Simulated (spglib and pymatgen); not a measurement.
```cif
data_Mg4O20V8
_chemical_formula_sum 'Mg4 V8 O20'
_space_group_name_H-M_alt 'Cmcm'
_space_group_IT_number 63
_space_group_name_Hall '-C 2c 2'
_cell_length_a 3.72480
_cell_length_b 10.19529
_cell_length_c 11.21049
_cell_angle_alpha 90.000
_cell_angle_beta 90.000
_cell_angle_gamma 90.000
loop_
_atom_site_label
_atom_site_type_symbol
_atom_site_symmetry_multiplicity
_atom_site_Wyckoff_symbol
_atom_site_fract_x
_atom_site_fract_y
_atom_site_fract_z
_atom_site_occupancy
Mg1 Mg 4 c 0.00000 0.10859 0.75000 1
V1 V 8 f 0.00000 0.20103 0.09789 1
O1 O 4 c 0.00000 0.30396 0.25000 1
O2 O 8 f 0.00000 0.23557 0.57739 1
O3 O 8 f 0.00000 0.04113 0.12788 1
```

What layers does a cut along (010) meet, and what is the surface unit cell?

Surface mesh 3.725 Å × 11.210 Å, angle 90.0°, area 41.76 Å². The stacking repeats (up to a lateral shift) every 5.098 Å. Layers (atoms within 0.1 Å grouped), per mesh:

```tsv
layer	height (Å)	atoms	gap to next (Å)
1	0.00	Mg	0.69
2	0.69	O2	0.84
3	1.53	O2	0.69
4	2.21	Mg	0.93
5	3.14	O V2	0.37
6	3.51	O2	0.29
7	3.80	O2	0.37
8	4.17	V2 O	0.93
```

The structure is the DFT-relaxed one (GGA, GGA+U or r2SCAN) of Materials Project entry mp-19003. Analysis: spglib and pymatgen, 0.01 Å.
